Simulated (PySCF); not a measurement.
Cl₂GeH, SMILES [Cl][GeH][Cl] (connectivity only; charge and spin as stated), charge +1, multiplicity 1. Coordinates come from a r2SCAN-D4/def2-TZVP optimisation. The multiplicity is an assumed one; other spin states were not compared. The isomer is the one that the SMILES or the coordinates give; other isomers of the formula were not compared.

TDDFT-PBE0/def2-SVPD run with PySCF puts the lowest singlet excitations at 4.97, 5.16, 5.68, 6.27, 6.29, 6.42 eV.

What are the lowest excitation roots from ADC(2)/aug-cc-pVDZ in PySCF 2.14.0? (Estimate from the structure and the level; the computed values follow.)

5.38, 5.58, 5.86, 6.81, 6.85, 6.90 eV. S1 differs by 0.41 eV (second minus first; roots are paired by order, and the bases may differ).
